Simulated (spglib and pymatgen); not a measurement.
The cell below is in an arbitrary setting: basis, origin, orientation and order of atoms are not standard.

```cif
data_CdHoNi4
_chemical_formula_sum 'Cd1 Ho1 Ni4'
_space_group_name_H-M_alt 'P 1'
_space_group_IT_number 1
_cell_length_a 4.91074
_cell_length_b 4.91074
_cell_length_c 6.94483
_cell_angle_alpha 90.000
_cell_angle_beta 135.000
_cell_angle_gamma 60.000
loop_
_space_group_symop_operation_xyz
  'x, y, z'
loop_
_atom_site_label
_atom_site_type_symbol
_atom_site_fract_x
_atom_site_fract_y
_atom_site_fract_z
_atom_site_occupancy
Cd1 Cd 0.47952 0.39116 0.52449 1
Ho1 Ho 0.47952 0.89116 0.77449 1
Ni1 Ni 0.97504 0.64340 0.64613 1
Ni2 Ni 0.98400 0.13892 0.15061 1
Ni3 Ni 0.47952 0.13892 0.15061 1
Ni4 Ni 0.47952 0.64340 0.15061 1
```

Problem. Determine the space group and list the independent atoms.

Solution. Cubic, point group -43m, Pearson symbol cF24; the primitive cell holds 6 atoms. Sites, in one of the equivalent choices of origin:

Space group F-43m (No. 216); a = b = c = 6.945 Å, α = β = γ = 90.00°

| atom | site | symmetry | x | y | z |
|---|---|---|---|---|---|
| Ho | 4a | -43m | 0.0000 | 0.0000 | 0.0000 |
| Cd | 4c | -43m | 0.2500 | 0.2500 | 0.2500 |
| Ni | 16e | .3m | 0.6239 | 0.6239 | 0.6239 |

Structure: Materials Project mp-1077332, relaxed with DFT. Worked out with spglib and pymatgen to 0.01 Å.
